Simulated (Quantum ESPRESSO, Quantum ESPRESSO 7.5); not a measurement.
# Complex bands of KMgBr3 (cubic perovskite type) under compression and tension

How does squeezing or stretching KMgBr3 (cubic perovskite type) change its quality as a tunnel barrier?

Calculated with Quantum ESPRESSO 7.5; plane-wave DFT, PBE, GBRV ultrasoft pseudopotentials.

The structure was built from a prototype and need not be the compound's stable phase.

## Step 1: The structure

Symmetry: Pm-3m, No. 221, cubic system. The conventional cell has a = 5.036 Å, b = 5.036 Å, c = 5.036 Å, α = 90.00°, β = 90.00°, γ = 90.00°. Nearest to K lie 12 Br at 3.56 Å. Nearest to Br lie 2 Mg at 2.52 Å and 4 K at 3.56 Å. Mg has 6 Br at 2.52 Å nearest. Farther neighbours and most contacts between anions are not listed.

## Step 2: Ground state, a = 5.036 Å

pwcond needs a cell whose third axis lies along the current and stands perpendicular to the other two.

a0.scf.in reads:

```
&control
  prefix = 'a0.scf'
  outdir = './out'
  pseudo_dir = './pseudo'
  calculation = 'scf'
  tprnfor = .true.
/
&system
  ibrav = 0
  nat = 5
  ntyp = 3
  ecutwfc = 40
  ecutrho = 200
  occupations = 'fixed'
  nbnd = 24
/
&electrons
  conv_thr = 1e-09
  mixing_beta = 0.6
  electron_maxstep = 120
/
ATOMIC_SPECIES
  K   39.0983  k_pbe_v1.4.uspp.F.UPF
  Br  79.9040  br_pbe_v1.4.uspp.F.UPF
  Mg  24.3050  mg_pbe_v1.4.uspp.F.UPF
CELL_PARAMETERS angstrom
  5.03600000000000 0.00000000000000 0.00000000000000
  0.00000000000000 5.03600000000000 0.00000000000000
  0.00000000000000 0.00000000000000 5.03600000000000
ATOMIC_POSITIONS crystal
  K   0.000000000000 0.000000000000 0.000000000000
  Br  0.500000000000 0.500000000000 0.000000000000
  Mg  0.500000000000 0.500000000000 0.500000000000
  Br  0.500000000000 0.000000000000 0.500000000000
  Br  0.000000000000 0.500000000000 0.500000000000
K_POINTS automatic
  6 6 6 0 0 0
```

The run is started by

```bash
OMP_NUM_THREADS=1 mpirun -n 4 pw.x -nk 4 -in a0.scf.in > a0.scf.out
```

Log:

```text
Program PWSCF v.7.5 starts
[citation notice left out]

     Parallel version (MPI & OpenMP), running on       4 processor cores
     Number of MPI processes:                 4
     Threads/MPI process:                     1

     MPI processes distributed on     1 nodes
[...]
Current dimensions of program PWSCF are:
     Max number of different atomic species (ntypx) = 10
     Max number of k-points (npk) =  40000
     Max angular momentum in pseudopotentials (lmaxx) =  4
     Message from routine setup:
     using ibrav=0 with symmetry is DISCOURAGED, use correct ibrav instead

     K-points division:     npool     =       4
     Subspace diagonalization in iterative solution of the eigenvalue problem:
     a serial algorithm will be used

     G-vector sticks info
     --------------------
     sticks:   dense  smooth     PW     G-vecs:    dense   smooth      PW
     Sum        1449    1153    349                41155    29423    4801

     Using Slab Decomposition

     bravais-lattice index     =            0
     lattice parameter (alat)  =       9.5167  a.u.
     unit-cell volume          =     861.8938 (a.u.)^3
     number of atoms/cell      =            5
     number of atomic types    =            3
     number of electrons       =        40.00
     number of Kohn-Sham states=           24
     kinetic-energy cutoff     =      40.0000  Ry
     charge density cutoff     =     200.0000  Ry
     scf convergence threshold =      1.0E-09
     mixing beta               =       0.6000
     number of iterations used =            8  plain     mixing
     Exchange-correlation=  SLA  PW   PBX  PBC
                           (   1   4   3   4   0   0   0)

     celldm(1)=   9.516661  celldm(2)=   0.000000  celldm(3)=   0.000000
     celldm(4)=   0.000000  celldm(5)=   0.000000  celldm(6)=   0.000000

     crystal axes: (cart. coord. in units of alat)
               a(1) = (   1.000000   0.000000   0.000000 )
               a(2) = (   0.000000   1.000000   0.000000 )
               a(3) = (   0.000000   0.000000   1.000000 )

     reciprocal axes: (cart. coord. in units 2 pi/alat)
               b(1) = (  1.000000  0.000000  0.000000 )
               b(2) = (  0.000000  1.000000  0.000000 )
               b(3) = (  0.000000  0.000000  1.000000 )

     PseudoPot. # 1 for K  read from file:
     ./pseudo/k_pbe_v1.4.uspp.F.UPF
     Pseudo is Ultrasoft + core correction, Zval =  9.0
     Generated by new atomic code, or converted to UPF format
     Using radial grid of  841 points,  6 beta functions with:
                l(1) =   0
                l(2) =   0
                l(3) =   1
                l(4) =   1
                l(5) =   2
                l(6) =   2
     Q(r) pseudized with  6 coefficients,  rinner =    1.500   1.500   1.500
                                                       1.500   1.500

     PseudoPot. # 2 for Br read from file:
     ./pseudo/br_pbe_v1.4.uspp.F.UPF
     Pseudo is Ultrasoft + core correction, Zval =  7.0
     Generated by new atomic code, or converted to UPF format
     Using radial grid of  879 points,  6 beta functions with:
                l(1) =   0
                l(2) =   0
                l(3) =   1
                l(4) =   1
                l(5) =   2
                l(6) =   2
     Q(r) pseudized with  8 coefficients,  rinner =    1.100   1.100   1.100
                                                       1.100   1.100

     PseudoPot. # 3 for Mg read from file:
     ./pseudo/mg_pbe_v1.4.uspp.F.UPF
     Pseudo is Ultrasoft, Zval = 10.0
     Generated by new atomic code, or converted to UPF format
     Using radial grid of  821 points,  7 beta functions with:
                l(1) =   0
                l(2) =   0
                l(3) =   0
                l(4) =   1
                l(5) =   1
                l(6) =   2
                l(7) =   2
     Q(r) pseudized with  8 coefficients,  rinner =    1.200   1.200   1.200
                                                       1.200   1.200

     atomic species   valence    mass     pseudopotential
     K                 9.00    39.09830     K ( 1.00)
     Br                7.00    79.90400     Br( 1.00)
     Mg               10.00    24.30500     Mg( 1.00)

     48 Sym. Ops., with inversion, found

   Cartesian axes

     site n.     atom                  positions (alat units)
         1        K      tau(   1) = (   0.0000000   0.0000000   0.0000000  )
         2        Br     tau(   2) = (   0.5000000   0.5000000   0.0000000  )
         3        Mg     tau(   3) = (   0.5000000   0.5000000   0.5000000  )
         4        Br     tau(   4) = (   0.5000000   0.0000000   0.5000000  )
         5        Br     tau(   5) = (   0.0000000   0.5000000   0.5000000  )

     number of k points=    20
                       cart. coord. in units 2pi/alat
        k(    1) = (   0.0000000   0.0000000   0.0000000), wk =   0.0092593
        k(    2) = (   0.0000000   0.0000000   0.1666667), wk =   0.0555556
        k(    3) = (   0.0000000   0.0000000   0.3333333), wk =   0.0555556
        k(    4) = (   0.0000000   0.0000000  -0.5000000), wk =   0.0277778
        k(    5) = (   0.0000000   0.1666667   0.1666667), wk =   0.1111111
        k(    6) = (   0.0000000   0.1666667   0.3333333), wk =   0.2222222
        k(    7) = (   0.0000000   0.1666667  -0.5000000), wk =   0.1111111
        k(    8) = (   0.0000000   0.3333333   0.3333333), wk =   0.1111111
        k(    9) = (   0.0000000   0.3333333  -0.5000000), wk =   0.1111111
        k(   10) = (   0.0000000  -0.5000000  -0.5000000), wk =   0.0277778
[...]
k(   20) = (  -0.5000000  -0.5000000  -0.5000000), wk =   0.0092593

     Dense  grid:    41155 G-vectors     FFT dimensions: (  45,  45,  45)

     Smooth grid:    29423 G-vectors     FFT dimensions: (  40,  40,  40)

     Estimated max dynamical RAM per process >      77.15 MB

     Estimated total dynamical RAM >     278.44 MB

     Initial potential from superposition of free atoms

     starting charge      39.1963, renormalised to      40.0000
     Starting wfcs are   25 randomized atomic wfcs

     total cpu time spent up to now is        1.2 secs

     per-process dynamical memory:    66.1 Mb

     Self-consistent Calculation

     iteration #  1     ecut=    40.00 Ry     beta= 0.60
     Davidson diagonalization with overlap
     ethr =  1.00E-02,  avg # of iterations =  6.0

     Threshold (ethr) on eigenvalues was too large:
     Diagonalizing with lowered threshold

     Davidson diagonalization with overlap
     ethr =  5.06E-04,  avg # of iterations =  4.0

     total cpu time spent up to now is        2.1 secs

     total energy              =    -323.34566284 Ry
     estimated scf accuracy    <       0.18677998 Ry

     iteration #  2     ecut=    40.00 Ry     beta= 0.60
[...]
total energy              =    -323.38642224 Ry
     estimated scf accuracy    <       0.00648342 Ry

     iteration #  3     ecut=    40.00 Ry     beta= 0.60
[...]
c_bands:  1 eigenvalues not converged
[...]
total energy              =    -323.38813315 Ry
     estimated scf accuracy    <       0.00105478 Ry

     iteration #  4     ecut=    40.00 Ry     beta= 0.60
[...]
total energy              =    -323.38830799 Ry
     estimated scf accuracy    <       0.00012459 Ry

     iteration #  5     ecut=    40.00 Ry     beta= 0.60
[...]
total energy              =    -323.38829838 Ry
     estimated scf accuracy    <       0.00003272 Ry

     iteration #  6     ecut=    40.00 Ry     beta= 0.60
[...]
total energy              =    -323.38830877 Ry
     estimated scf accuracy    <       0.00000130 Ry

     iteration #  7     ecut=    40.00 Ry     beta= 0.60
[...]
total energy              =    -323.38830941 Ry
     estimated scf accuracy    <       0.00000055 Ry

     iteration #  8     ecut=    40.00 Ry     beta= 0.60
[...]
total energy              =    -323.38830957 Ry
     estimated scf accuracy    <       0.00000022 Ry

     iteration #  9     ecut=    40.00 Ry     beta= 0.60
[...]
total energy              =    -323.38830961 Ry
     estimated scf accuracy    <          2.4E-09 Ry

     iteration # 10     ecut=    40.00 Ry     beta= 0.60
[...]
End of self-consistent calculation

          k = 0.0000 0.0000 0.0000 (  3743 PWs)   bands (ev):

   -70.5319 -37.3065 -37.3065 -37.3065 -24.5657 -10.2827  -9.1598  -9.1598
    -8.0505  -8.0505  -8.0505   0.4183   0.4183   0.4183   3.1159   3.1159
     3.1159   3.6118   3.6118   3.6118   7.4831   8.6538  10.0401  10.0402

          k = 0.0000 0.0000 0.1667 (  3735 PWs)   bands (ev):

   -70.5319 -37.3065 -37.3065 -37.3065 -24.5655 -10.2310  -9.2386  -9.1568
    -8.0491  -8.0491  -8.0294   0.4833   0.4833   0.4975   3.0073   3.0073
     3.0182   3.1976   3.5198   3.5198   7.9419   9.1078  10.2570  10.4310

          k = 0.0000 0.0000 0.3333 (  3659 PWs)   bands (ev):

   -70.5319 -37.3066 -37.3065 -37.3065 -24.5652 -10.0996  -9.4177  -9.1507
    -8.0456  -8.0456  -7.9939   0.6356   0.6356   0.7429   2.4187   2.7189
     2.7189   2.8377   3.4080   3.4080   9.0102  10.0827  10.7642  10.9197

          k = 0.0000 0.0000-0.5000 (  3668 PWs)   bands (ev):

   -70.5319 -37.3066 -37.3065 -37.3065 -24.5650 -10.0026  -9.5360  -9.1477
    -8.0444  -8.0444  -7.9793   0.7286   0.7286   0.9782   1.9583   2.5473
     2.5473   2.7536   3.3723   3.3723   9.9564  10.6852  10.7651  11.4232

          k = 0.0000 0.1667 0.1667 (  3703 PWs)   bands (ev):

   -70.5319 -37.3065 -37.3065 -37.3065 -24.5654 -10.1791  -9.2695  -9.1951
    -8.0476  -8.0352  -8.0264   0.2538   0.5523   0.8664   2.5127   2.9363
     2.9947   3.1621   3.3880   3.5875   8.2935   9.4799  10.5046  10.5532

          k = 0.0000 0.1667 0.3333 (  3672 PWs)   bands (ev):

   -70.5319 -37.3066 -37.3065 -37.3065 -24.5650 -10.0459  -9.4246  -9.2028
    -8.0446  -8.0342  -7.9998   0.1960   0.7159   1.2913   1.9188   2.6369
     2.6975   3.1961   3.2181   3.4797   9.2406  10.3616  10.9914  11.3022

[...]
highest occupied, lowest unoccupied level (ev):     4.1755    7.4831

!    total energy              =    -323.38830961 Ry
     estimated scf accuracy    <          7.2E-10 Ry

     The total energy is the sum of the following terms:
     one-electron contribution =    -142.34785449 Ry
     hartree contribution      =      82.10607816 Ry
     xc contribution           =    -104.82124223 Ry
     ewald contribution        =    -158.32529105 Ry

     convergence has been achieved in  10 iterations

     Forces acting on atoms (cartesian axes, Ry/au):

     atom    1 type  1   force =     0.00000000    0.00000000    0.00000000
     atom    2 type  2   force =     0.00000000    0.00000000    0.00000000
     atom    3 type  3   force =     0.00000000    0.00000000    0.00000000
     atom    4 type  2   force =     0.00000000    0.00000000    0.00000000
     atom    5 type  2   force =     0.00000000    0.00000000    0.00000000

     Total force =     0.000000     Total SCF correction =     0.000000

[...]
=------------------------------------------------------------------------------=
   JOB DONE.
=------------------------------------------------------------------------------=
```

It took 8.4 s on 4 MPI ranks of Intel Xeon 6975P-C (Granite Rapids), shared host; peak memory 0.48 GiB; 32 s of CPU time.

Read from the output:

* free energy: -4399.9221 eV
* valence top, on the run's zero: 4.175 eV
* conduction bottom, on the run's zero: 7.483 eV
* gap by band count: 3.308 eV

(Continued in part 2 of 4.)

[Logs are printed without paths, hosts, clocks, repeated set-up lines and the standing remarks that a program may print on its own settings, such as how far it seeks lower states.]

[Hosts, paths, dates, database ids (printed as entryN), source tags and the programs' standing remarks are cut or masked in the printed files.]

[Maps of the electrostatic potential energy from the unnamed code leave out the sawtooth potential of an applied field or a dipole correction, so their vacuum need not be flat; planar profiles and work functions include it.]
